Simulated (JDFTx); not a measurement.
An input for JDFTx (a modified build) (NbRu3(100), linear PCM (GLSSA13), water, 1 M NaF; bohr, hartree) and the course of its log:

```
lattice \
  7.3417938640 0.0000000000 0.0000000000 \
  0.0000000000 7.3417938640 0.0000000000 \
  0.0000000000 0.0000000000 37.6055498801
coords-type Lattice
ion Nb 0.0000000000 0.0000000000 -0.0930266249 0
ion Nb 0.0000000000 0.0000000000 0.0930266249 0
ion Ru 0.5000000000 0.5000000000 -0.0964797067 0
ion Ru 0.0000000000 0.5000000000 0.0000000000 0
ion Ru 0.5000000000 0.0000000000 0.0000000000 0
ion Ru 0.5000000000 0.5000000000 0.0964797067 0
ion-species pseudo/nb_pbe_v1.upf
ion-species pseudo/ru_pbe_v1.2.upf
elec-cutoff 20 100
elec-ex-corr gga-PBE
coulomb-interaction Slab 001
coulomb-truncation-embed 0 0 0
kpoint-folding 6 6 1
elec-smearing Fermi 0.01
elec-n-bands 58
electronic-scf nIterations 100 energyDiffThreshold 1e-08
fluid LinearPCM
pcm-variant GLSSA13
fluid-solvent H2O
fluid-cation Na+ 1
fluid-anion F- 1
fluid-minimize nIterations 400 knormThreshold 1e-12
wavefunction read vac.wfns
elec-initial-eigenvals vac.eigenvals
dump-name f1.$VAR
dump End State Ecomponents EigStats BandEigs Forces ElecDensity IonicPositions Fillings Kpoints Dtot FluidDebug BoundCharge FluidDensity
```

```
[one cycle in 5 is shown, and the last three; fluid-solver lines are left out]
	FillingsUpdate:  mu: -0.157050554  nElectrons: 90.000000
SCF: Cycle:  0   F: -494.450799284247182   dF: -3.291e-04   |Residual|: 8.202e-03   |deigs|: 7.769e-05
	FillingsUpdate:  mu: -0.147752026  nElectrons: 90.000000
SCF: Cycle:  5   F: -494.451713412184233   dF: -2.926e-04   |Residual|: 1.757e-03   |deigs|: 4.658e-03
	FillingsUpdate:  mu: -0.136983371  nElectrons: 90.000000
SCF: Cycle: 10   F: -494.452596618715745   dF: -1.366e-04   |Residual|: 3.516e-03   |deigs|: 4.526e-04
	FillingsUpdate:  mu: -0.136380751  nElectrons: 90.000000
SCF: Cycle: 15   F: -494.452875264307238   dF: +1.168e-04   |Residual|: 1.370e-03   |deigs|: 5.409e-03
	FillingsUpdate:  mu: -0.124924708  nElectrons: 90.000000
SCF: Cycle: 20   F: -494.452839560855750   dF: +1.656e-05   |Residual|: 6.853e-03   |deigs|: 2.869e-04
	FillingsUpdate:  mu: -0.135003424  nElectrons: 90.000000
SCF: Cycle: 25   F: -494.452893625269212   dF: +4.044e-05   |Residual|: 2.367e-03   |deigs|: 1.359e-03
	FillingsUpdate:  mu: -0.129502996  nElectrons: 90.000000
SCF: Cycle: 30   F: -494.453307230381085   dF: -1.046e-04   |Residual|: 3.427e-03   |deigs|: 2.152e-03
	FillingsUpdate:  mu: -0.129847697  nElectrons: 90.000000
SCF: Cycle: 35   F: -494.453252746237695   dF: -4.772e-05   |Residual|: 4.145e-03   |deigs|: 5.568e-04
	FillingsUpdate:  mu: -0.132037245  nElectrons: 90.000000
SCF: Cycle: 40   F: -494.453167776681482   dF: -1.120e-04   |Residual|: 1.091e-03   |deigs|: 1.078e-03
	FillingsUpdate:  mu: -0.133978327  nElectrons: 90.000000
SCF: Cycle: 45   F: -494.452973163921797   dF: +5.294e-05   |Residual|: 1.383e-03   |deigs|: 5.700e-04
	FillingsUpdate:  mu: -0.126991035  nElectrons: 90.000000
SCF: Cycle: 50   F: -494.453540813715165   dF: -9.934e-05   |Residual|: 1.053e-03   |deigs|: 1.833e-03
	FillingsUpdate:  mu: -0.125080446  nElectrons: 90.000000
SCF: Cycle: 55   F: -494.453695446195127   dF: +3.178e-05   |Residual|: 8.200e-04   |deigs|: 4.028e-04
	FillingsUpdate:  mu: -0.122659012  nElectrons: 90.000000
SCF: Cycle: 60   F: -494.454229024607514   dF: -3.728e-04   |Residual|: 1.721e-03   |deigs|: 1.601e-03
	FillingsUpdate:  mu: -0.124716991  nElectrons: 90.000000
SCF: Cycle: 65   F: -494.453729362872480   dF: -2.766e-05   |Residual|: 1.078e-03   |deigs|: 3.766e-04
	FillingsUpdate:  mu: -0.124662002  nElectrons: 90.000000
SCF: Cycle: 70   F: -494.453728819464800   dF: +9.067e-05   |Residual|: 9.387e-04   |deigs|: 5.338e-04
	FillingsUpdate:  mu: -0.124884622  nElectrons: 90.000000
SCF: Cycle: 75   F: -494.453611738102154   dF: -1.169e-04   |Residual|: 2.026e-03   |deigs|: 2.292e-03
	FillingsUpdate:  mu: -0.126042704  nElectrons: 90.000000
SCF: Cycle: 80   F: -494.453618299596997   dF: +5.909e-05   |Residual|: 1.008e-03   |deigs|: 9.191e-04
	FillingsUpdate:  mu: -0.125847393  nElectrons: 90.000000
SCF: Cycle: 85   F: -494.453622972377786   dF: -2.854e-05   |Residual|: 9.814e-04   |deigs|: 3.988e-04
	FillingsUpdate:  mu: -0.126514680  nElectrons: 90.000000
SCF: Cycle: 90   F: -494.453573480397608   dF: +1.573e-04   |Residual|: 1.676e-03   |deigs|: 1.911e-03
	FillingsUpdate:  mu: -0.125857710  nElectrons: 90.000000
SCF: Cycle: 95   F: -494.453667180824141   dF: +1.046e-03   |Residual|: 1.301e-03   |deigs|: 5.583e-03
	FillingsUpdate:  mu: -0.123522878  nElectrons: 90.000000
SCF: Cycle: 97   F: -494.454012150124299   dF: -3.074e-04   |Residual|: 1.046e-03   |deigs|: 1.889e-03
	FillingsUpdate:  mu: -0.123983003  nElectrons: 90.000000
SCF: Cycle: 98   F: -494.454009838389709   dF: +2.312e-06   |Residual|: 1.213e-03   |deigs|: 4.968e-04
	FillingsUpdate:  mu: -0.123636556  nElectrons: 90.000000
SCF: Cycle: 99   F: -494.454091597441050   dF: -8.176e-05   |Residual|: 1.269e-03   |deigs|: 3.577e-04
SCF: None of the convergence criteria satisfied after 100 iterations.
IonicMinimize: Iter:   0  F: -494.454091597441050  |grad|_K:  0.000e+00
IonicMinimize: Converged (|grad|_K<1.000000e-04).
```

This run gave no converged result. The electronic loop ended without meeting its threshold, so the last energy, levels and forces aren't results.
